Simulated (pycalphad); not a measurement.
An equivalent pycalphad script:

```python
from pycalphad import Database, equilibrium, calculate, variables as v
import numpy as np
db = Database('COST507.tdb')
comps = ['AL', 'MN', 'VA']
phases = ['AL11MN4', 'AL12MN', 'AL4MN', 'AL6MN', 'AL8MN5_D810', 'BCC_A2', 'CBCC_A12', 'CUB_A13', 'FCC_A1', 'HCP_A3', 'LIQUID']
eq = equilibrium(db, comps, phases, {v.X('MN'): 0.719, v.T: np.arange(2200, 499, -75), v.P: 101325, v.N: 1}, output=['HM', 'SM'])
```

Source of the numbers: pycalphad with the COST 507 light-alloy database (1999); pressure 1 atm. These are 1990s assessments: newer ones move some temperatures and phases. Phase fractions are per mole of atoms. Diffusion is slow at the low end, where real alloys seldom reach equilibrium.

Results at three of the temperatures:

```
T = 2200.00 K, P = 101325 Pa, N = 1 mol of atoms
G = -172798 J/mol, H = 75336 J/mol, S = 112.79 J/(mol K)  (SER reference)
chemical potentials (J/mol): Al -173907, Mn -172364
phase             fraction      x(Al)      x(Mn)
LIQUID              1.0000     0.2810     0.7190
```

```
T = 1225.00 K, P = 101325 Pa, N = 1 mol of atoms
G = -77916 J/mol, H = 11050 J/mol, S = 72.63 J/(mol K)  (SER reference)
chemical potentials (J/mol): Al -92982, Mn -72028
phase             fraction      x(Al)      x(Mn)
CUB_A13             1.0000     0.2810     0.7190
```

```
T = 550.00 K, P = 101325 Pa, N = 1 mol of atoms
G = -37074 J/mol, H = -11860 J/mol, S = 45.84 J/(mol K)  (SER reference)
chemical potentials (J/mol): Al -61966, Mn -27345
phase             fraction      x(Al)      x(Mn)
CUB_A13             1.0000     0.2810     0.7190
```

Changes of the phase set, refined by bisection:

```tsv
T (K)	phases above	phases below
1569.1	LIQUID	BCC_A2 + LIQUID
1560.8	BCC_A2 + LIQUID	BCC_A2
1275.8	BCC_A2	BCC_A2 + CUB_A13
1271.2	BCC_A2 + CUB_A13	CUB_A13
```

BCC_A2 is bcc; CUB_A13 is β-Mn. The hcp model here describes the intermediate ε phase of Al-Mn.
